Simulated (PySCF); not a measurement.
Gas-phase reaction: 3 H2S + 2 C3H6 (cyclic) ⇌ 3 (CH3)2S

Energies from PySCF, thermal terms from the rigid-rotor harmonic-oscillator model, ideal gas at 1 bar. † marks an energy on the PBE0/def2-TZVP geometry and frequencies. All species are closed-shell singlets.

BLYP/def2-TZVP† gives ΔH°(298 K) = -143 kJ.

Problem. What do PBE0/def2-QZVP†, PBE/def2-TZVP†, HF/def2-TZVP† give?

Solution. PBE0/def2-QZVP†: -157 kJ; PBE/def2-TZVP†: -160 kJ; HF/def2-TZVP†: -132 kJ. For scale, ΔH°(298 K) is -143 kJ at this level, -161 kJ at ωB97M-V/def2-TZVP†, and runs from -203 to -84 kJ over the 20 levels computed.
